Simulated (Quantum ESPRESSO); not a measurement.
# H on fcc sites of Co(0001), stepped through the coverage, part 3 of 9

Wanted: a table for H on fcc sites of Co(0001) against the coverage, and what can be fitted to it.

Quantum ESPRESSO 7.5; plane-wave DFT, PBE, GBRV ultrasoft pseudopotentials.

So far. Step 2 (Variable-cell relaxation of the reference):  The last row is no step: it is a fresh SCF in the final cell with a new plane-wave basis, +2 meV from the row before. Step 4 (Relaxation with pw.x of the reference): The relaxation lowers the energy by 1 meV an atom.

### Step 5. Relaxing the ions, 0 ML

What the set-up leaves free in this member is relaxed.

System of this step: Co(0001), 3 layers, 1 sites a cell. The cell holds 3 atoms: 3 Co. Cell: a = 2.491 Å, b = 2.491 Å, c = 17.898 Å, α = 90.0°, β = 90.0°, γ = 60.0°. It derives from Co. Vacuum lies along c.

m0.relax.in reads:

```
&control
  prefix = 'm0.relax'
  outdir = './out'
  pseudo_dir = './pseudo'
  nstep = 70
  forc_conv_thr = 0.0015
  calculation = 'relax'
/
&system
  ibrav = 0
  nat = 3
  ntyp = 1
  ecutwfc = 40
  ecutrho = 200
  occupations = 'smearing'
  smearing = 'mv'
  degauss = 0.02
  nspin = 2
  starting_magnetization(1) = 0.28
/
&electrons
  conv_thr = 1e-07
  mixing_beta = 0.3
  electron_maxstep = 120
  mixing_mode = 'local-TF'
/
&ions
/
ATOMIC_SPECIES
  Co  58.9332  co_pbe_v1.2.uspp.F.UPF
CELL_PARAMETERS angstrom
  2.49074849200000 0.00000000000000 0.00000000000000
  1.24537424600000 2.15705146850978 0.00000000000000
  0.00000000000000 0.00000000000000 17.89833363582976
ATOMIC_POSITIONS crystal
  Co  0.000000000000 0.000000000000 0.387356249329
  Co  0.666666666700 0.666666666700 0.500000000000 0 0 0
  Co  0.000000000000 0.000000000000 0.612643750671
K_POINTS automatic
  10 10 1 0 0 0
```

Run with:

```console
$ OMP_NUM_THREADS=1 mpirun -n 8 pw.x -nk 4 -in m0.relax.in > m0.relax.out
```

The log of the run:

```text
[banner, memory and clock lines left out]
Program PWSCF v.7.5 starts

          URL

     Message from routine setup:
     using ibrav=0 with symmetry is DISCOURAGED, use correct ibrav instead

     bravais-lattice index     =            0
     lattice parameter (alat)  =       4.7068  a.u.
     unit-cell volume          =     648.9326 (a.u.)^3
     number of atoms/cell      =            3
     number of atomic types    =            1
     number of electrons       =        51.00
     number of Kohn-Sham states=           31
     kinetic-energy cutoff     =      40.0000  Ry
     charge density cutoff     =     200.0000  Ry
     scf convergence threshold =      1.0E-07
     mixing beta               =       0.3000
     number of iterations used =            8  local-TF  mixing
     energy convergence thresh.=      1.0E-04
     force convergence thresh. =      1.5E-03
     Exchange-correlation= SLA  PW   PBE  PBE
                           (   1   4   3   4   0   0   0)
     nstep                     =           70

     celldm(1)=   4.706832  celldm(2)=   0.000000  celldm(3)=   0.000000
     celldm(4)=   0.000000  celldm(5)=   0.000000  celldm(6)=   0.000000

     crystal axes: (cart. coord. in units of alat)
               a(1) = (   1.000000   0.000000   0.000000 )
               a(2) = (   0.500000   0.866025   0.000000 )
               a(3) = (   0.000000   0.000000   7.185926 )

     reciprocal axes: (cart. coord. in units 2 pi/alat)
               b(1) = (  1.000000 -0.577350  0.000000 )
               b(2) = (  0.000000  1.154701  0.000000 )
               b(3) = (  0.000000  0.000000  0.139161 )

     PseudoPot. # 1 for Co read from file:
     ./pseudo/co_pbe_v1.2.uspp.F.UPF
     Pseudo is Ultrasoft + core correction, Zval = 17.0
     Generated by new atomic code, or converted to UPF format
     Using radial grid of  863 points,  6 beta functions with:
                l(1) =   0
                l(2) =   0
                l(3) =   1
                l(4) =   1
                l(5) =   2
                l(6) =   2
     Q(r) pseudized with  8 coefficients,  rinner =    1.200   1.200   1.200
                                                       1.200   1.200

     atomic species   valence    mass     pseudopotential
     Co               17.00    58.93320     Co( 1.00)

     Starting magnetic structure
     atomic species   magnetization
     Co              0.280

     12 Sym. Ops. (no inversion) found

   Cartesian axes

     site n.     atom                  positions (alat units)
         1        Co     tau(   1) = (   0.0000000   0.0000000   2.7835132  )
         2        Co     tau(   2) = (   1.0000000   0.5773503   3.5929629  )
         3        Co     tau(   3) = (   0.0000000   0.0000000   4.4024125  )

     number of k points=    14  Marzari-Vanderbilt smearing, width (Ry)=  0.0200
                       cart. coord. in units 2pi/alat
        k(    1) = (   0.0000000   0.0000000   0.0000000), wk =   0.0100000
        k(    2) = (   0.0000000   0.1154701   0.0000000), wk =   0.0600000
        k(    3) = (   0.0000000   0.2309401   0.0000000), wk =   0.0600000
        k(    4) = (   0.0000000   0.3464102   0.0000000), wk =   0.0600000
        k(    5) = (   0.0000000   0.4618802   0.0000000), wk =   0.0600000
        k(    6) = (   0.0000000  -0.5773503   0.0000000), wk =   0.0300000
        k(    7) = (   0.1000000   0.1732051   0.0000000), wk =   0.0600000
        k(    8) = (   0.1000000   0.2886751   0.0000000), wk =   0.1200000
        k(    9) = (   0.1000000   0.4041452   0.0000000), wk =   0.1200000
        k(   10) = (   0.1000000  -0.6350853   0.0000000), wk =   0.1200000
        k(   11) = (   0.2000000   0.3464102   0.0000000), wk =   0.0600000
        k(   12) = (   0.2000000  -0.6928203   0.0000000), wk =   0.1200000
        k(   13) = (   0.2000000  -0.5773503   0.0000000), wk =   0.0600000
        k(   14) = (   0.3000000  -0.6350853   0.0000000), wk =   0.0600000

     Dense  grid:    31041 G-vectors     FFT dimensions: (  24,  24, 160)

     Smooth grid:    22289 G-vectors     FFT dimensions: (  20,  20, 144)

     Check: negative core charge=   -0.000028
     Generating pointlists ...
     new r_m :   0.4101 (alat units)  1.9304 (a.u.) for type    1

     Initial potential from superposition of free atoms

     starting charge      48.0000, renormalised to      51.0000

     negative rho (up, down):  4.354E-05 2.449E-05
     Starting wfcs are   39 randomized atomic wfcs

     per-process dynamical memory:    24.4 Mb

     Self-consistent Calculation

     iteration #  1     ecut=    40.00 Ry     beta= 0.30
     Davidson diagonalization with overlap
     ethr =  1.00E-02,  avg # of iterations =  7.9

     negative rho (up, down):  5.521E-02 4.273E-03

     total energy              =    -891.43975095 Ry
     estimated scf accuracy    <      92.40599504 Ry

     total magnetization       =     4.17 Bohr mag/cell
     absolute magnetization    =     5.55 Bohr mag/cell

     iteration #  2     ecut=    40.00 Ry     beta= 0.30
     Davidson diagonalization with overlap
     ethr =  1.00E-02,  avg # of iterations =  5.3

     negative rho (up, down):  3.978E-02 4.090E-03

     total energy              =    -894.95041400 Ry
     estimated scf accuracy    <       3.99412853 Ry

     total magnetization       =     6.91 Bohr mag/cell
     absolute magnetization    =     7.38 Bohr mag/cell

     iteration #  3     ecut=    40.00 Ry     beta= 0.30
     Davidson diagonalization with overlap
     ethr =  7.83E-03,  avg # of iterations =  2.7

     negative rho (up, down):  1.346E-02 8.923E-04

     total energy              =    -895.21919497 Ry
     estimated scf accuracy    <       0.54545814 Ry

     total magnetization       =     6.11 Bohr mag/cell
     absolute magnetization    =     6.64 Bohr mag/cell

     iteration #  4     ecut=    40.00 Ry     beta= 0.30
     Davidson diagonalization with overlap
     ethr =  1.07E-03,  avg # of iterations =  3.8

     negative rho (up, down):  4.812E-06 7.058E-08

     total energy              =    -895.34153483 Ry
     estimated scf accuracy    <       0.18761936 Ry

     total magnetization       =     5.32 Bohr mag/cell
     absolute magnetization    =     5.94 Bohr mag/cell

     iteration #  5     ecut=    40.00 Ry     beta= 0.30
     Davidson diagonalization with overlap
     ethr =  3.68E-04,  avg # of iterations =  2.0

     total energy              =    -895.35374329 Ry
     estimated scf accuracy    <       0.10558966 Ry

     total magnetization       =     5.14 Bohr mag/cell
[...]
-93.2211 -93.0806 -93.0802 -56.5699 -56.5539 -56.4612 -56.4008 -56.3835
   -56.3660 -56.3573 -56.2818 -56.2809  -1.5084  -1.4583  -1.0201  -0.6341
    -0.3556  -0.3050   0.3972   0.4665   0.6468   0.7549   1.0461   1.5900
     1.7525   1.9895   2.3168   4.2341   5.3914   7.7017  10.8183

          k = 0.2000-0.5774 0.0000 (  2752 PWs)   bands (ev):

   -93.2181 -93.0779 -93.0778 -56.5801 -56.5486 -56.4729 -56.4023 -56.3926
   -56.3682 -56.3663 -56.2931 -56.2914  -1.4817  -1.3977  -1.0926  -0.5471
    -0.4332  -0.3512   0.3705   0.4305   0.7758   1.0942   1.1227   1.7877
     1.8636   1.8769   2.2473   6.0492   7.0764   7.2014  10.0686

          k = 0.3000-0.6351 0.0000 (  2751 PWs)   bands (ev):

   -93.2170 -93.0769 -93.0768 -56.5585 -56.5427 -56.5042 -56.4011 -56.3710
   -56.3628 -56.3589 -56.3252 -56.3148  -1.2859  -1.0714  -0.8750  -0.6487
    -0.5673  -0.0087   0.4016   0.4132   0.4845   0.5486   1.0509   1.7034
     1.7085   1.8535   2.2082   6.5336   7.9324   9.0746   9.6929

 ------ SPIN DOWN ----------

          k = 0.0000 0.0000 0.0000 (  2817 PWs)   bands (ev):

   -90.8536 -90.6912 -90.6872 -54.2984 -54.0356 -54.0356 -54.0237 -53.9489
   -53.8936 -53.8936 -53.8904 -53.8904  -5.3064  -3.1856  -1.4701   1.8298
     1.9980   2.1077   2.1077   2.2539   2.2539   2.5077   2.5077   2.5184
     3.2983   3.3260   3.3260   3.8975   3.8975   4.1800   4.1800

          k = 0.0000 0.1155 0.0000 (  2787 PWs)   bands (ev):

   -90.8496 -90.6876 -90.6839 -54.2913 -54.0727 -54.0421 -54.0085 -53.9540
   -53.9154 -53.9140 -53.8997 -53.8959  -4.9631  -2.8625  -1.1800   1.6749
     1.8347   1.8805   2.1974   2.2723   2.3753   2.4294   2.6697   2.6697
     2.6801   3.2708   3.3986   3.8718   4.1567   4.2092   5.0671

          k = 0.0000 0.2309 0.0000 (  2762 PWs)   bands (ev):

   -90.8393 -90.6781 -90.6753 -54.2736 -54.1434 -54.0592 -53.9977 -53.9887
   -53.9779 -53.9449 -53.9155 -53.9105  -3.9908  -1.9966  -0.4525   1.2534
     1.3470   1.6026   2.0164   2.2211   2.3568   2.5587   2.7030   2.9036
     3.1118   3.3092   3.5658   3.8308   4.2588   4.8489   6.5210

          k = 0.0000 0.3464 0.0000 (  2766 PWs)   bands (ev):

   -90.8265 -90.6663 -90.6647 -54.2562 -54.2258 -54.0803 -54.0627 -54.0506
   -53.9808 -53.9590 -53.9350 -53.9284  -2.6123  -1.0436   0.0506   0.8410
     0.9044   1.7489   1.9106   2.2260   2.2775   2.4815   3.1402   3.4101
     3.6953   3.7314   3.8901   3.9417   4.3002   5.8400   8.2757

          k = 0.0000 0.4619 0.0000 (  2788 PWs)   bands (ev):

   -90.8161 -90.6569 -90.6561 -54.2915 -54.2534 -54.1267 -54.0973 -54.0887
   -53.9718 -53.9707 -53.9507 -53.9430  -1.3689  -0.6611  -0.1000   0.5527
     0.6545   1.7574   2.2800   2.3404   2.6313   3.2257   3.2650   4.1240
     4.1864   4.2309   4.3483   4.3791   4.4121   6.9318  10.2598

          k = 0.0000-0.5774 0.0000 (  2784 PWs)   bands (ev):

   -90.8121 -90.6532 -90.6528 -54.3165 -54.2576 -54.1511 -54.1038 -54.0970
   -53.9761 -53.9684 -53.9567 -53.9485  -0.8923  -0.6203  -0.2592   0.4429
     0.5940   1.6931   2.2827   2.4606   3.0020   3.2683   3.7311   4.1921
     4.3844   4.5550   4.5690   5.0413   5.1448   6.8377  10.4365

          k = 0.1000 0.1732 0.0000 (  2771 PWs)   bands (ev):

   -90.8425 -90.6810 -90.6780 -54.2788 -54.1201 -54.0570 -53.9983 -53.9731
   -53.9575 -53.9391 -53.9120 -53.9081  -4.3031  -2.2614  -0.6557   1.4040
     1.4910   1.6335   2.0264   2.2040   2.3863   2.5767   2.6870   2.7816
     3.0087   3.2076   3.5125   3.8365   4.2455   4.6392   6.1092

          k = 0.1000 0.2887 0.0000 (  2762 PWs)   bands (ev):

   -90.8309 -90.6704 -90.6684 -54.2607 -54.1906 -54.0836 -54.0266 -54.0248
   -53.9829 -53.9558 -53.9325 -53.9291  -3.1063  -1.2975   0.0806   1.0583
     1.0737   1.4120   1.7422   1.9820   2.2701   2.7021   2.9695   3.1000
     3.4909   3.5847   3.8020   3.9381   4.3186   5.5035   7.6399

          k = 0.1000 0.4041 0.0000 (  2777 PWs)   bands (ev):

   -90.8193 -90.6598 -90.6587 -54.2598 -54.2496 -54.1136 -54.0876 -54.0723
   -53.9729 -53.9695 -53.9528 -53.9498  -1.7273  -0.6257   0.1788   0.7405
     0.7969   1.6889   1.8759   2.2531   2.2919   2.5089   3.1537   3.5346
     3.8652   4.1319   4.1376   4.5110   4.7633   6.7140   9.5395

          k = 0.1000-0.6351 0.0000 (  2774 PWs)   bands (ev):

   -90.8121 -90.6532 -90.6528 -54.3024 -54.2514 -54.1417 -54.1156 -54.0916
   -53.9785 -53.9678 -53.9661 -53.9614  -0.8348  -0.4863  -0.0609   0.6052
     0.6310   1.6260   2.2368   2.3019   2.6261   3.1757   3.1919   4.0125
     4.0861   4.1809   4.4049   5.4483   5.8717   7.4871  10.5997

          k = 0.2000 0.3464 0.0000 (  2793 PWs)   bands (ev):

   -90.8205 -90.6609 -90.6598 -54.2476 -54.2382 -54.1256 -54.0680 -54.0590
   -53.9747 -53.9722 -53.9619 -53.9557  -1.8504  -0.5469   0.5351   0.7571
     1.1535   1.3913   1.4304   1.7559   2.2253   2.5774   3.0268   3.2798
     3.7232   4.1084   4.1589   4.5996   4.9089   6.6745   9.2972

          k = 0.2000-0.6928 0.0000 (  2772 PWs)   bands (ev):

   -90.8121 -90.6532 -90.6528 -54.2722 -54.2412 -54.1593 -54.1014 -54.0783
   -53.9965 -53.9934 -53.9720 -53.9632  -0.7052  -0.2098   0.3577   0.6452
     1.0455   1.3782   1.9050   2.0957   2.2447   2.3439   2.9700   3.6459
     3.8195   4.1446   4.3943   5.7376   6.4123   8.2936  11.3138

          k = 0.2000-0.5774 0.0000 (  2752 PWs)   bands (ev):

   -90.8089 -90.6503 -90.6501 -54.2845 -54.2400 -54.1710 -54.1152 -54.0841
   -54.0060 -54.0042 -53.9790 -53.9600  -0.2691  -0.1432   0.2196   0.6471
     0.9627   1.3307   2.1226   2.1507   2.2769   2.5244   3.0401   3.9017
     3.9693   4.0565   4.2920   7.0510   7.7704   8.1411  10.8523

          k = 0.3000-0.6351 0.0000 (  2751 PWs)   bands (ev):

   -90.8076 -90.6492 -90.6491 -54.2584 -54.2320 -54.2066 -54.0911 -54.0764
   -54.0413 -54.0246 -53.9820 -53.9577   0.0592   0.1044   0.3921   0.6026
     1.0610   1.3739   1.9980   1.9999   2.1039   2.1630   2.9625   3.8037
     3.8326   4.0392   4.2535   7.6017   8.6886   9.7227  10.4452

     the Fermi energy is     3.1256 ev

!    total energy              =    -895.36043183 Ry
     estimated scf accuracy    <          1.8E-10 Ry
     smearing contrib. (-TS)   =      -0.00038968 Ry
     internal energy E=F+TS    =    -895.36004215 Ry

     The total energy is F=E-TS. E is the sum of the following terms:
     one-electron contribution =   -4921.20539552 Ry
     hartree contribution      =    2464.78143626 Ry
     xc contribution           =     -97.92838210 Ry
     ewald contribution        =    1658.99229921 Ry

     total magnetization       =     5.16 Bohr mag/cell
     absolute magnetization    =     5.75 Bohr mag/cell

     convergence has been achieved in  13 iterations

     negative rho (up, down):  1.222E-05 7.547E-06

     Forces acting on atoms (cartesian axes, Ry/au):

     atom    1 type  1   force =     0.00000000    0.00000000   -0.00008856
     atom    2 type  1   force =     0.00000000    0.00000000    0.00000000
     atom    3 type  1   force =     0.00000000    0.00000000    0.00008856

     Total force =     0.000125     Total SCF correction =     0.000029
     SCF correction compared to forces is large: reduce conv_thr to get better values
     Energy error            =      1.5E-05 Ry
     Gradient error          =      8.9E-05 Ry/Bohr

     bfgs converged in   6 scf cycles and   5 bfgs steps
     (criteria: energy <  1.0E-04 Ry, force <  1.5E-03 Ry/Bohr)

     End of BFGS Geometry Optimization

     Final energy             =    -895.3604318266 Ry

     File ./out/m0.relax.bfgs deleted, as requested
Begin final coordinates

ATOMIC_POSITIONS (crystal)
Co              -0.0000000000       -0.0000000000        0.3892917045
Co               0.6666666667        0.6666666667        0.5000000000    0   0   0
Co               0.0000000000       -0.0000000000        0.6107082955
End final coordinates

     XML data file, charge density, pseudopotentials, collected wavefunctions

                                        0.00s GPU  (    1741 calls)
```

The job ended after 34 s (8 MPI ranks of Arm Neoverse V2, shared host; peak memory 0.58 GiB; 4.6 min of CPU time).

Relaxation path:

| step | energy less that of the first step (eV) | largest force (eV/Å) |
| --- | --- | --- |
| 1 | 0.0000 | 0.2251 |
| 2 | -0.0019 | 0.1958 |
| 3 | -0.0037 | 0.1587 |
| 4 | -0.0058 | 0.1102 |
| 5 | -0.0074 | 0.0370 |
| 6 | -0.0076 | 0.0023 |

The atoms that moved most (Å):

| atom | dx | dy | dz | length |
| --- | --- | --- | --- | --- |
| Co1 | 0.000 | 0.000 | 0.035 | 0.035 |
| Co3 | 0.000 | 0.000 | -0.035 | 0.035 |

Final coordinates:

```
CELL_PARAMETERS angstrom
2.49075 0.00000 0.00000
1.24537 2.15705 0.00000
0.00000 0.00000 17.89833
ATOMIC_POSITIONS crystal
Co 0.00000 0.00000 0.38929
Co 0.66667 0.66667 0.50000
Co 0.00000 0.00000 0.61071
```

The relaxation lowers the energy by 3 meV an atom. On the free atoms the largest force ends at 0.002 eV/Å.

Numbers from this step:

```
free energy            : -12181.9993 eV
Fermi energy           : 3.126 eV
magnetization          : 5.16 μB
absolute magnetization : 5.75 μB
site moments           : 1.816, 1.778, 1.816 μB
```

(Part 3 of 9 ends here.)

[Logs are printed without paths, hosts, clocks, repeated set-up lines and the standing remarks that a program may print on its own settings, such as how far it seeks lower states.]

[Hosts, paths, dates, database ids (printed as entryN), source tags and the programs' standing remarks are cut or masked in the printed files.]

[Maps of the electrostatic potential energy from the unnamed code leave out the sawtooth potential of an applied field or a dipole correction, so their vacuum need not be flat; planar profiles and work functions include it.]
